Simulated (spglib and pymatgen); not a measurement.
A powder of GdCoSi is tetragonal.

Simulated powder pattern, Fe Kα, λ = 1.93735 Å (kinematic, ideal powder, no thermal factors, no anomalous dispersion; the 18 strongest lines at most, above 1 %, up to 2θ = 90°):

```
2θ (°)  I/Imax (%)
------  ----------
32.03          4.4
33.09          100
41.26           33
43.64           87
44.46           53
48.90           25
53.16           64
59.76           48
65.85          5.3
69.43          2.3
70.04           27
74.52           26
76.87           36
80.74           25
81.79          9.4
89.59           17
```

Question: Assign Miller indices and find the cell.

Answer: Centring P, a = 3.889 Å, b = 3.889 Å, c = 7.022 Å, α = 90.00°, β = 90.00°, γ = 90.00°. Lines: 32.03° (002), 33.09° (101), 41.26° (110), 43.64° (102), 44.46° (111), 48.90° (003), 53.16° (112), 59.76° (200), 65.85° (113), 69.43° (202), 70.04° (211), 74.52° (104), 76.87° (212), 80.74° (203), 81.79° (114), 89.59° (220). The structure behind the pattern has space group P4/nmm, origin choice 1 (No. 129); the lines alone need not fix it.

Structure: Materials Project mp-1077133, relaxed with DFT. Worked out with spglib and pymatgen to 0.01 Å.
